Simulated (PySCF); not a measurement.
C3H3BO3, SMILES C=C1OB(O)C1=O.

Coordinates come from a PBE0-D3(BJ)/def2-SVP optimisation. This is a generated structure with no PubChem entry under its InChIKey; it may be hypothetical. Other conformers were not sampled.

Computed with PBE/def2-TZVP in PySCF.

Symmetry labels are those of the subgroup Cs that the program uses (full group Cs).

### Question
List the valence orbital energies around the gap with their symmetry. (Estimate from the structure and the level; the computed values follow.)

### Answer

```json
[
 {"orbital": "HOMO−7", "symmetry": "A'", "energy (eV)": "-10.96"},
 {"orbital": "HOMO−6", "symmetry": "A'", "energy (eV)": "-10.42"},
 {"orbital": "HOMO−5", "symmetry": "A'", "energy (eV)": "-9.86"},
 {"orbital": "HOMO−4", "symmetry": "A\"", "energy (eV)": "-9.76"},
 {"orbital": "HOMO−3", "symmetry": "A\"", "energy (eV)": "-9.23"},
 {"orbital": "HOMO−2", "symmetry": "A'", "energy (eV)": "-8.76"},
 {"orbital": "HOMO−1", "symmetry": "A\"", "energy (eV)": "-6.50"},
 {"orbital": "HOMO", "symmetry": "A'", "energy (eV)": "-5.81"},
 {"orbital": "LUMO", "symmetry": "A\"", "energy (eV)": "-3.36"},
 {"orbital": "LUMO+1", "symmetry": "A\"", "energy (eV)": "-0.85"},
 {"orbital": "LUMO+2", "symmetry": "A'", "energy (eV)": "-0.51"},
 {"orbital": "LUMO+3", "symmetry": "A'", "energy (eV)": "1.13"}
]
```
